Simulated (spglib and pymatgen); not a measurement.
## Nd2MgSi2 in P4/mbm

Space group P4/mbm (No. 127); a = b = 7.392 Å, c = 4.374 Å, α = β = γ = 90.00°

```json
[
 {"atom": "Nd", "site": "4h", "symmetry": "m.2m", "x": "0.1802", "y": "0.3198", "z": "0.5000"},
 {"atom": "Mg", "site": "2a", "symmetry": "4/m..", "x": "0.0000", "y": "0.0000", "z": "0.0000"},
 {"atom": "Si", "site": "4g", "symmetry": "m.2m", "x": "0.3855", "y": "0.1145", "z": "0.0000"}
]
```

Problem. How many optical modes are there at Γ, of which symmetry, and which show in IR and Raman spectra?

Solution. Point group 4/mmm, 10 atoms in the primitive cell, 30 modes. Γ = 2A1g + 2A2g + 2B1g + 2B2g + 2Eg + A1u + 3A2u + 2B1u + 6Eu. Acoustic: A2u + Eu. IR active: 2A2u + 5Eu. Raman active: 2A1g + 2B1g + 2B2g + 2Eg. Silent: 2A2g + A1u + 2B1u. (Labels as in phonopy's character tables, standard setting.)

Problem. Can this crystal be polar, piezoelectric or chiral, and how many independent tensor components has it?

Solution. 
* **Point group**: 4/mmm
* **Centre of inversion**: yes
* **Chiral (Sohncke) group**: no
* **Spontaneous polarisation**: forbidden
* **Dielectric tensor**: 2 independent; non-zero ε11, ε22, ε33
* **Piezoelectric tensor**: all zero
* **Elastic tensor**: 6 independent; non-zero C11, C12, C13, C22, C23, C33, C44, C55, C66

(Cartesian frame: a along x, b in the xy plane; Voigt indices.)

Coordinates from mp-1205494 of the Materials Project (computed, not measured). Analysis: spglib and pymatgen, 0.01 Å.
